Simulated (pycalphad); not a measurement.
Computed with pycalphad from the COST 507 light-alloy database (1999), at 1 atm. No gas phase is included, though pure Mg would boil below 1650 K. The database dates from 1999; later assessments differ in places, in temperatures and in the compounds included. Kinetics are ignored, which matters at the lower temperatures.

# Mg-0.16Al-0.22Mn (at.%): equilibrium cooling sequence

```
T (K)  phases above              phases below
-----  ------------  ------------------------
922.2        liquid              hcp + liquid
920.3  hcp + liquid                       hcp
868.2           hcp                β-Mn + hcp
380.0    β-Mn + hcp  AL8MN5_D810 + β-Mn + hcp
```

Changes were sought between steps of 40 K, so a narrower field can be missed.

Database names, with the compositions (at.%) that they take in these runs: AL8MN5_D810: Al 50 Mn 50.
